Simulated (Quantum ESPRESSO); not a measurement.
**Electric field gradients in Cs₂RbTlCl₆ (changed cell)**

```yaml
crystal:
  lattice:
    - [0.00000, 5.80434, 5.63193]
    - [5.80434, 0.00000, 5.63193]
    - [5.80434, 5.80434, 0.00000]
  atoms:
    - { symbol: Cs, position: [0.75000, 0.75000, 0.75000] }
    - { symbol: Cs, position: [0.25000, 0.25000, 0.25000] }
    - { symbol: Rb, position: [0.50000, 0.50000, 0.50000] }
    - { symbol: Tl, position: [0.00000, 0.00000, 0.00000] }
    - { symbol: Cl, position: [0.77243, 0.22757, 0.22757] }
    - { symbol: Cl, position: [0.22757, 0.77243, 0.77243] }
    - { symbol: Cl, position: [0.22757, 0.77243, 0.22757] }
    - { symbol: Cl, position: [0.77243, 0.22757, 0.77243] }
    - { symbol: Cl, position: [0.22923, 0.22923, 0.77077] }
    - { symbol: Cl, position: [0.77077, 0.77077, 0.22923] }
```
The cell was made here from a computed Materials Project entry: strained by -2 % along the cube axis and by +1 % across it, atoms relaxed (PBE without dispersion, pw.x of a modified build of Quantum ESPRESSO, symmetry kept). The parent is Cs2RbTlCl6 in Fm-3m; whether this form has been observed was not checked. Stability against distortions was not tested.

Principal values are ordered |Vxx| ≤ |Vyy| ≤ |Vzz|, η = (Vxx − Vyy)/Vzz, and C_Q = eQVzz/h is given by its size. Cores are frozen. Against all-electron runs on small test molecules, this scheme's |Vzz| missed by −3 to −9 % on Cl. Rb, Tl had no test against all-electron runs. Spin–orbit coupling is left out, a limit on Tl.

Quadrupole moments taken as inputs (sizes, barn, from the tables of PySCF and pymatgen): ¹³³Cs 0.00343, ⁸⁵Rb 0.276, ³⁵Cl 0.0817.

Task: What do the calculations give at each independent site (field gradients by PBE PAW (JTH datasets; density from pw.x of Quantum ESPRESSO, gradients reconstructed from it by a script), 25 Ha, k-mesh 4×4×4 through Γ)?

Result: 
| site | site symmetry | Vzz (10²¹ V/m²) | η_Q | ∣C_Q∣ (MHz) |
|---|---|---|---|---|
| Cs (atoms 1, 2) | -4m2 | under 0.2 | – | under 0.016 (¹³³Cs) |
| Rb (atom 3) | 4/mmm | -1.01 | 0.00 | 6.73 (⁸⁵Rb) |
| Tl (atom 4) | 4/mmm | -6.19 | 0.00 | – |
| Cl1 (atoms 5, 6, 7, 8) | m2m | 12.63 | 0.02 | 24.9 (³⁵Cl) |
| Cl2 (atoms 9, 10) | 4mm | 13.97 | 0.00 | 27.6 (³⁵Cl) |
